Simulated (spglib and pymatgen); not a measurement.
# NaSr3IrO6 structure problem

Space group R-3c, hexagonal axes (No. 167); a = b = 9.7280 Å, c = 11.6698 Å, α = β = 90.00°, γ = 120.00°

```
atom  site  symmetry       x       y       z
----  ----  --------  ------  ------  ------
Na      6a        32  0.0000  0.0000  0.2500
Sr     18e        .2  0.3579  0.3579  0.2500
Ir      6b       -3.  0.0000  0.0000  0.0000
O      36f         1  0.1792  0.1558  0.1002
```

Q: List the spots of the zero-order Laue zone for the beam along [101].

A: one of each Friedel pair, out to 0.65 1/Å (kinematic intensities, thin crystal, no double diffraction; above 0.5 % of the strongest):

| hkl | g (1/Å) | d (Å) | I (%) |
|---|---|---|---|
| 2 -2 -2 | 0.293 | 3.415 | 3.7 |
| 030 | 0.356 | 2.808 | 100 |
| 2 1 -2 | 0.358 | 2.795 | 2.7 |
| 1 -4 -1 | 0.436 | 2.291 | 10 |
| 4 -1 -4 | 0.548 | 1.824 | 6.5 |
| 4 -4 -4 | 0.586 | 1.708 | 5.2 |
| 2 4 -2 | 0.651 | 1.536 | 5.6 |

Structure: Materials Project mp-6662, relaxed with DFT. By spglib and pymatgen, symprec 0.01 Å.
